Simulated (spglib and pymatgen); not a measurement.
```cif
data_O24Rb4Te2W6
_chemical_formula_sum 'Rb4 Te2 W6 O24'
_space_group_name_H-M_alt 'P63mc'
_space_group_IT_number 186
_space_group_name_Hall 'P 6c -2c'
_cell_length_a 7.42209
_cell_length_b 7.42209
_cell_length_c 12.49737
_cell_angle_alpha 90.000
_cell_angle_beta 90.000
_cell_angle_gamma 120.000
loop_
_atom_site_label
_atom_site_type_symbol
_atom_site_symmetry_multiplicity
_atom_site_Wyckoff_symbol
_atom_site_fract_x
_atom_site_fract_y
_atom_site_fract_z
_atom_site_occupancy
Rb1 Rb 2 b 0.66667 0.33333 0.37830 1
Rb2 Rb 2 b 0.33333 0.66667 0.49670 1
Te1 Te 2 a 0.00000 0.00000 0.43120 1
W1 W 6 c 0.16885 0.33770 0.17030 1
O1 O 6 c 0.19400 0.38800 0.31100 1
O2 O 6 c 0.13130 0.26260 0.00390 1
O3 O 6 c 0.08840 0.54420 0.13280 1
O4 O 6 c 0.24800 0.12400 0.18040 1
```

Task: Compute the powder pattern for neutron radiation (λ = 1.5401 Å).

Result: Simulated powder pattern, neutron, λ = 1.5401 Å (kinematic, ideal powder, no thermal factors, coherent scattering alone; the 30 strongest lines at most, above 1 %, up to 2θ = 90°):

```json
[
 {"2θ (°)": "13.76", "d (Å)": "6.428", "I/Imax (%)": "26", "hkl": "(1 0 -1 0)"},
 {"2θ (°)": "14.16", "d (Å)": "6.249", "I/Imax (%)": "35", "hkl": "(0002)"},
 {"2θ (°)": "15.48", "d (Å)": "5.716", "I/Imax (%)": "38", "hkl": "(1 0 -1 1)"},
 {"2θ (°)": "27.93", "d (Å)": "3.191", "I/Imax (%)": "67", "hkl": "(1 1 -2 2)"},
 {"2θ (°)": "28.65", "d (Å)": "3.113", "I/Imax (%)": "47", "hkl": "(2 0 -2 1)"},
 {"2θ (°)": "31.81", "d (Å)": "2.810", "I/Imax (%)": "30", "hkl": "(1 0 -1 4)"},
 {"2θ (°)": "35.23", "d (Å)": "2.545", "I/Imax (%)": "98", "hkl": "(2 0 -2 3)"},
 {"2θ (°)": "37.68", "d (Å)": "2.385", "I/Imax (%)": "30", "hkl": "(2 1 -3 1)"},
 {"2θ (°)": "38.61", "d (Å)": "2.330", "I/Imax (%)": "24", "hkl": "(1 0 -1 5)"},
 {"2θ (°)": "39.76", "d (Å)": "2.264", "I/Imax (%)": "33", "hkl": "(2 1 -3 2)"},
 {"2θ (°)": "42.77", "d (Å)": "2.112", "I/Imax (%)": "34", "hkl": "(3 0 -3 1)"},
 {"2θ (°)": "43.39", "d (Å)": "2.083", "I/Imax (%)": "43", "hkl": "(0006)"},
 {"2θ (°)": "44.66", "d (Å)": "2.027", "I/Imax (%)": "54", "hkl": "(3 0 -3 2)"},
 {"2θ (°)": "49.04", "d (Å)": "1.856", "I/Imax (%)": "100", "hkl": "(2 2 -4 0)"},
 {"2θ (°)": "52.28", "d (Å)": "1.748", "I/Imax (%)": "47", "hkl": "(2 0 -2 6)"},
 {"2θ (°)": "56.05", "d (Å)": "1.639", "I/Imax (%)": "49", "hkl": "(3 1 -4 3)"},
 {"2θ (°)": "57.78", "d (Å)": "1.594", "I/Imax (%)": "36", "hkl": "(4 0 -4 1)"},
 {"2θ (°)": "59.13", "d (Å)": "1.561", "I/Imax (%)": "25", "hkl": "(2 0 -2 7)"},
 {"2θ (°)": "62.08", "d (Å)": "1.493", "I/Imax (%)": "25", "hkl": "(3 0 -3 6)"},
 {"2θ (°)": "63.45", "d (Å)": "1.464", "I/Imax (%)": "25", "hkl": "(3 2 -5 1)"},
 {"2θ (°)": "67.53", "d (Å)": "1.385", "I/Imax (%)": "42", "hkl": "(2 2 -4 6)"},
 {"2θ (°)": "68.31", "d (Å)": "1.372", "I/Imax (%)": "36", "hkl": "(3 0 -3 7)"},
 {"2θ (°)": "68.48", "d (Å)": "1.369", "I/Imax (%)": "23", "hkl": "(4 1 -5 2)"},
 {"2θ (°)": "70.54", "d (Å)": "1.334", "I/Imax (%)": "49", "hkl": "(3 2 -5 4)"},
 {"2θ (°)": "71.75", "d (Å)": "1.314", "I/Imax (%)": "37", "hkl": "(2 1 -3 8)"},
 {"2θ (°)": "74.65", "d (Å)": "1.270", "I/Imax (%)": "42", "hkl": "(3 2 -5 5)"},
 {"2θ (°)": "77.00", "d (Å)": "1.237", "I/Imax (%)": "45", "hkl": "(3 3 -6 0)"},
 {"2θ (°)": "82.73", "d (Å)": "1.165", "I/Imax (%)": "45", "hkl": "(3 0 -3 9)"},
 {"2θ (°)": "82.77", "d (Å)": "1.165", "I/Imax (%)": "29", "hkl": "(2 0 -2 10)"},
 {"2θ (°)": "87.60", "d (Å)": "1.113", "I/Imax (%)": "47", "hkl": "(5 1 -6 3)"}
]
```

The structure is the DFT-relaxed one (GGA, GGA+U or r2SCAN) of Materials Project entry mp-567014. Analysis: spglib and pymatgen, 0.01 Å.
